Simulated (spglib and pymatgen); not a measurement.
ScNb2B2Ru5 in Cmmm

Space group Cmmm (No. 65); a = 13.3987 Å, b = 13.4030 Å, c = 3.0527 Å, α = β = γ = 90.00°

```tsv
atom	site	symmetry	x	y	z
Sc	4g	2mm	0.1747	0.0000	0.0000
Nb	4e	..2/m	0.2500	0.2500	0.0000
Nb	4i	m2m	0.0000	0.3233	0.0000
B	4g	2mm	0.3775	0.0000	0.0000
B	4i	m2m	0.0000	0.1194	0.0000
Ru	2c	mmm	0.0000	0.5000	0.5000
Ru	2d	mmm	0.5000	0.5000	0.5000
Ru	8q	..m	0.3271	0.1073	0.5000
Ru	8q	..m	0.1039	0.1799	0.5000
```

Question: Decompose the zone-centre vibrations into irreducible representations and say which are IR or Raman active.

Answer: Point group mmm, 20 atoms in the primitive cell, 60 modes. Γ = 8Ag + 8B1g + 4B2g + 4B3g + 3Au + 9B1u + 12B2u + 12B3u. Acoustic: B1u + B2u + B3u. IR active: 8B1u + 11B2u + 11B3u. Raman active: 8Ag + 8B1g + 4B2g + 4B3g. Silent: 3Au. (Labels as in phonopy's character tables, standard setting.)

Structure: Materials Project mp-1219294, relaxed with DFT. Worked out with spglib and pymatgen to 0.01 Å.
